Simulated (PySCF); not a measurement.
Gas-phase reaction: 3 C2H2 (acetylene) + C3H6 (cyclic) = 3 C3H4 (allene)

Method: PySCF energies plus ideal-gas RRHO corrections (1 bar). The comparison is the NASA 1993 polynomial table, which mixes measured and estimated data. † marks an energy on the PBE0/def2-TZVP geometry and frequencies; other levels use their own. MP2 and CCSD(T) freeze the core. 6-31G* has spherical d functions here. All species are closed-shell singlets. B3LYP is the form with VWN-RPA correlation. MP2 isn't extrapolated to the basis-set limit. CCSD(T) isn't extrapolated to the basis-set limit.

```
level              ΔH°(298 K), kJ
-----------------  --------------
table                      -165.1
B3LYP/6-31G*                  [?]
B3LYP/def2-TZVP†           -227.1
CCSD(T)/def2-SVP†          -179.5
HF/6-31G*                     [?]
MP2/def2-SVP†              -135.9
MP2/def2-TZVPP†               [?]
PBE/def2-TZVP†             -248.6
PBE0/def2-SVP†             -246.8
PBE0/def2-TZVP                [?]
```

Fill in the missing entries.


- B3LYP/6-31G*, ΔH°(298 K), kJ: -256.4
- HF/6-31G*, ΔH°(298 K), kJ: -184.1
- MP2/def2-TZVPP†, ΔH°(298 K), kJ: -136.0
- PBE0/def2-TZVP, ΔH°(298 K), kJ: -233.0
